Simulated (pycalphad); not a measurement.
Source of the numbers: pycalphad with the COST 507 light-alloy database (1999); pressure 1 atm. The database dates from 1999; later assessments differ in places, in temperatures and in the compounds included. Amounts are mole fractions of atoms.

**Question.** Compare equilibrium and Scheil-Gulliver solidification of Al-76.31Zn (wt.%).

**Answer.** Both start at the liquidus, 770 K. In full equilibrium the last liquid goes at 685 K (range 85 K), and at 670 K the alloy holds fcc. With no diffusion in the solid (Scheil-Gulliver, steps of 2 K) the liquid lasts to an invariant point at 654 K (range 116 K), where the last 0.36 of it freezes; the solid then holds fcc 0.74, hcp (Zn) 0.26.

```json
[
 {"last step ahead of the change, T (K)": "770", "liquid left there": "1.00", "liquid composition there (wt.%)": "76.3 Zn", "solids forming below it": "fcc"},
 {"last step ahead of the change, T (K)": "654", "liquid left there": "0.36", "liquid composition there (wt.%)": "94.8 Zn", "solids forming below it": "fcc + hcp (Zn)"}
]
```
Solids once formed stay as they are in this model, so peritectic reactions do not proceed; the changes are located to one step.
